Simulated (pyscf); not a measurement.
H₃Sn–O–SnH₃ + H₂O + H₂O → HO–SnH₃ + HO–SnH₃ + H₂O, a multi-bond step (singlet surface; O–Sn, H–O, H–O broken, O–Sn, H–O, H–O formed). Structures and frequencies: ωB97X-D3(BJ)/def2-SVP in PySCF. Energies in kcal/mol from the separated reactants.

AM1 to PM7: differences of heats of formation from MOPAC, which are fitted to 298 K values and so differ in kind from electronic energies by zero-point and thermal terms. 

Task: Quick PM7 single points give ΔE‡ = 10.5 kcal/mol and ΔE = +6.5 kcal/mol. What does ωB97M-D3(BJ)/def2-TZVP give, and how far is the quick result from it?

Result: ωB97M-D3(BJ)/def2-TZVP gives ΔE‡ = -5.1 kcal/mol and ΔE = +1.5 kcal/mol. PM7 lies 15.7 kcal/mol over it in the barrier and 5.0 kcal/mol over it in the reaction energy, so on this step it does not hold to within 3.0 kcal/mol. ωB97M-D3(BJ)/def2-TZVP has limits of its own. On the reactant side the descent ends in a bound adduct, 19.7 kcal/mol under the separated species and 12.9 kcal/mol under the saddle at ωB97X-D3(BJ)/def2-TZVP. On the product side the descent ends in an adduct with a O–Sn contact (not fully relaxed), 23.3 kcal/mol under the separated species and 12.9 kcal/mol under the saddle at ωB97X-D3(BJ)/def2-TZVP. At ωB97M-D3(BJ) the saddle lies under the separated reactants, which points to a path from their complex (located at ωB97X-D3(BJ) alone). At ωB97M-D3(BJ) the saddle lies under the separated products, which points to a path from their complex (located at ωB97X-D3(BJ) alone), and parting the products costs more than the saddle. What is counted as broken (O–Sn) persists as a longer contact in the product adduct; parting that adduct is a step of its own. H₃Sn–O–SnH₃ lies 9.1 kcal/mol over its isomer HO–SnH₂–SnH₃ (electronic energy, ωB97M-D3(BJ)/def2-TZVP). This is the saddle that the search found; another between the same sides may lie lower. In the def2 sets elements past Kr carry core potentials, without spin-orbit coupling.
